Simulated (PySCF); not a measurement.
The scaffold SiH2(OH)-X carries different groups X. Isolated molecules, 0 K electronic values unless said otherwise. One relaxed conformer stands for each flexible species; it need not be the lowest. Strings in code marks are SMILES.

The S1–T1 gap (TDA) from two functionals at the same geometries (PBE0-D4/def2-TZVP), both in PySCF: PBE-D3(BJ)/def2-TZVP and B3LYP-D3(BJ)/def2-TZVP. B3LYP has the VWN-RPA correlation part, as in Gaussian. Excitations are Tamm–Dancoff values on a coarser integration grid. The basis has no diffuse functions, so Rydberg states are missing or too high.

```json
[
 {"species": "X = chloro (`O[SiH2]Cl` (H–O–Si–Cl torsion 61°))", "PBE-D3(BJ)/def2-TZVP (eV)": "0.24"},
 {"species": "X = iodo (`I[SiH2]O` (H–O–Si–I torsion 54°))", "PBE-D3(BJ)/def2-TZVP (eV)": "0.44"},
 {"species": "X = selanyl", "PBE-D3(BJ)/def2-TZVP (eV)": "0.47"},
 {"species": "X = AlH2 (`[SiH2](O)[AlH2]`)", "PBE-D3(BJ)/def2-TZVP (eV)": "0.61"}
]
```

Task: What does B3LYP-D3(BJ)/def2-TZVP give for each?

Result: 
- X = chloro (`O[SiH2]Cl` (H–O–Si–Cl torsion 61°)): 0.29
- X = iodo (`I[SiH2]O` (H–O–Si–I torsion 54°)): 0.46
- X = selanyl: 0.47
- X = AlH2 (`[SiH2](O)[AlH2]`): 0.63
Over these rows, drawn at random from the members with no instability flagged (it was tested for open shells, ions and some series alone), PBE minus B3LYP-D3(BJ): mean -0.02 eV, from -0.05 eV to -0.01 eV.
